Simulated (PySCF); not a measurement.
Gas-phase reaction: 2 GeH₂Cl₂ + Ge₃H₈ ⇌ 2 Ge₂H₆ + GeCl₄

Method: PySCF energies plus ideal-gas RRHO corrections (1 bar). † marks an energy on the PBE0/def2-TZVP geometry and frequencies; other levels use their own. MP2 freezes the core. 6-31G* has spherical d functions here. All species are closed-shell singlets. B3LYP is the form with VWN-RPA correlation. Ge: all electrons, no relativistic terms. MP2 isn't extrapolated to the basis-set limit.

LDA/def2-TZVP† gives ΔH°(298 K) = 4 kJ.

Question: What do MP2/def2-TZVPP†, B3LYP/6-31G*, MP2/def2-SVP† give?

Answer: MP2/def2-TZVPP†: 10 kJ; B3LYP/6-31G*: 18 kJ; MP2/def2-SVP†: 3 kJ. For scale, ΔH°(298 K) is 4 kJ at this level, 11 kJ at ωB97M-V/def2-TZVP†, and runs from 3 to 32 kJ over the 18 levels computed.
